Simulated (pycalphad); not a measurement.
CALPHAD calculation (pycalphad, COST 507 light-alloy database (1999)), 1 atm. These are 1990s assessments: newer ones move some temperatures and phases. Amounts are mole fractions of atoms. Kinetics are ignored, which matters at the lower temperatures.

**Question.** Give the equilibrium state of Y-41Mg (at.%) at 410 K.

**Answer.** MGY_GAMMA, fraction 0.819, with 50.0 Mg at.%; hcp, fraction 0.181, with 0.19 Mg at.%.

**Question.** Give the equilibrium state of Y-41Mg (at.%) at 1170 K.

**Answer.** bcc, fraction 0.691, with 36.8 Mg at.%; MGY_GAMMA, fraction 0.309, with 50.4 Mg at.%.

Database names, with the compositions (at.%) that they take in these runs: MGY_GAMMA: Mg 50 Y 49.
